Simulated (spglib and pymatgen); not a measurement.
# Ca3Fe2O7: one structure

The cell below is in an arbitrary setting: basis, origin, orientation and order of atoms are not standard.

```
Ca3Fe2O7
1.0
    9.64206    -2.66190     0.00000
   -9.64206     2.66190    -5.28717
    0.00000     5.32381     0.00000
Ca Fe O
6 4 14
Cartesian
  0.09449   2.32161  -4.48019
 -7.04179   2.32160  -4.48019
  2.60027   2.43905  -1.83660
  0.09449   5.10096  -1.83660
  6.16841   2.39865  -1.61417
 -3.47365   2.36201  -4.25776
  4.26738  -0.27167  -1.74329
 -1.57262   5.03233  -4.38687
 -5.37468   5.03233  -4.38687
 -1.57262   2.39023  -1.74329
  4.11311   1.18588  -0.55690
  7.84574  -1.47677  -0.28376
  8.22371   1.18588  -0.55690
 -5.15098   6.23743  -2.92735
  0.32494  -0.05798  -4.35843
  4.49108   3.84704  -0.28376
 -5.52895   3.57478  -3.20048
  2.36983  -0.50518  -1.71484
 -3.47365   4.76310  -4.41632
  6.16841  -0.00245  -1.77274
 -1.79632   0.91362  -2.92735
 -7.27223   5.26583  -4.35843
  0.32494   2.15673  -1.71484
 -1.41835   3.57478  -3.20048
```

Find the space group, the conventional cell and the occupied Wyckoff positions.

Orthorhombic, point group mm2, Pearson symbol oS48; the primitive cell holds 24 atoms. Sites, in one of the equivalent choices of origin:

Space group Cmc2₁ (No. 36); a = 19.2841 Å, b = 5.3238 Å, c = 5.2872 Å, α = β = γ = 90.00°

```csv
atom,site,symmetry,x,y,z
Ca,4a,m..,0.0000,0.2466,0.7732
Ca,8b,1,0.3150,0.2610,0.2311
Fe,8b,1,0.0986,0.2519,0.2487
O,8b,1,0.1970,0.2080,0.2541
O,8b,1,0.3934,0.0256,0.4731
O,8b,1,0.0870,0.0255,0.5248
O,4a,m..,0.0000,0.3024,0.2432
```

The structure is the DFT-relaxed one (GGA, GGA+U or r2SCAN) of Materials Project entry mp-1324016. Analysis: spglib and pymatgen, 0.01 Å.
